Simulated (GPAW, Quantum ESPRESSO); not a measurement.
A GPAW input for a self-consistent single point of Y2Al3Si2 (P1, 7 atoms in the cell) (DFT PBEsol, plane waves, GPAW PAW datasets PBEsol (made by gpaw-setup)):

```python
from ase import Atoms
from ase.units import GPa
from gpaw import GPAW, PW

atoms = Atoms(['Y', 'Y', 'Al', 'Al', 'Al', 'Si', 'Si'],
              cell=[[4.976827, -1.979840, 0.000000],
                    [4.976827, 1.979840, 0.000000],
                    [-1.252207, 0.000000, 6.352850]],
              scaled_positions=[[0.382609, 0.379270, 0.674637],
                                [0.623673, 0.614184, 0.326086],
                                [0.684431, 0.704798, 0.871521],
                                [0.304879, 0.309321, 0.133535],
                                [-0.002318, 0.002576, -0.005532],
                                [0.914423, 0.900803, 0.360215],
                                [0.092304, 0.089049, 0.639539]],
              pbc=True)

calc = GPAW(mode=PW(550),
            xc='PBEsol',
            kpts=(5, 5, 3),
            occupations={'name': 'methfessel-paxton', 'width': 0.1, 'order': 0},
            nbands=-15,
            convergence={'forces': 0.001},
            symmetry={'symmorphic': False, 'tolerance': 0.0005},
            maxiter=150)

atoms.calc = calc

energy = atoms.get_potential_energy()
print('Energy (eV):', round(energy, 6))
forces = atoms.get_forces()
print('Forces (eV/Ang):')
print(forces.round(5))
stress = atoms.get_stress()
print('Stress (GPa, Voigt):', (stress / GPa).round(4))
```

**Question.** Write the same calculation as an input for Quantum ESPRESSO.

**Answer.** This is the input that was run; spellings and numerical settings could be chosen otherwise.

```fortran
&control
  calculation = 'scf'
  prefix = 'run'
  outdir = './tmp/'
  pseudo_dir = './'
  tprnfor = .true.
  tstress = .true.
/
&system
  ibrav = 0
  nat = 7
  ntyp = 3
  ecutwfc = 75
  occupations = 'smearing'
  smearing = 'gauss'
  degauss = 0.0073499
/
&electrons
  conv_thr = 1.0d-10
/
ATOMIC_SPECIES
Y     88.9058  Y.upf
Al    26.9815  Al.upf
Si    28.0850  Si.upf
ATOMIC_POSITIONS crystal
Y     0.38260900    0.37927000    0.67463700
Y     0.62367300    0.61418400    0.32608600
Al    0.68443100    0.70479800    0.87152100
Al    0.30487900    0.30932100    0.13353500
Al   -0.00231800    0.00257600   -0.00553200
Si    0.91442300    0.90080300    0.36021500
Si    0.09230400    0.08904900    0.63953900
K_POINTS automatic
5 5 3  0 0 0
CELL_PARAMETERS bohr
   9.40484000    -3.74135537     0.00000000
   9.40484000     3.74135537     0.00000000
  -2.36632828     0.00000000    12.00514661
```

Basis settings and potentials, where a program has them, do not carry over. This input uses DFT, PBEsol, plane waves, PseudoDojo standard norm-conserving (PBESOL) pseudopotentials.

The starting cell comes from a database of computed structures (which also holds hypothetical and non-ambient phases and stackings), without a prior relaxation at this level. Its atoms were displaced at random from the sites of space group no. 12. For this run, on top of that: lattice scaled by 0.98.
